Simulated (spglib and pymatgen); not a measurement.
Space group P6₃/mmc (No. 194); a = 5.9550 Å, b = 5.9550 Å, c = 4.8058 Å, α = 90.00°, β = 90.00°, γ = 120.00°

| atom | site | symmetry | x | y | z |
|---|---|---|---|---|---|
| Ti | 6h | mm2 | 0.1616 | 0.3232 | 0.2500 |
| Pb | 2d | -6m2 | 0.6667 | 0.3333 | 0.2500 |

Task: List all atoms of the conventional cell.

Result: 8 atoms, in fractional coordinates:

| atom | x | y | z |
|---|---|---|---|
| Ti | 0.1616 | 0.3232 | 0.2500 |
| Ti | 0.1616 | 0.8384 | 0.2500 |
| Ti | 0.3232 | 0.1616 | 0.7500 |
| Ti | 0.6768 | 0.8384 | 0.2500 |
| Ti | 0.8384 | 0.1616 | 0.7500 |
| Ti | 0.8384 | 0.6768 | 0.7500 |
| Pb | 0.3333 | 0.6667 | 0.7500 |
| Pb | 0.6667 | 0.3333 | 0.2500 |

Coordinates from mp-866184 of the Materials Project (computed, not measured). (spglib and pymatgen; tolerance 0.01 Å.)
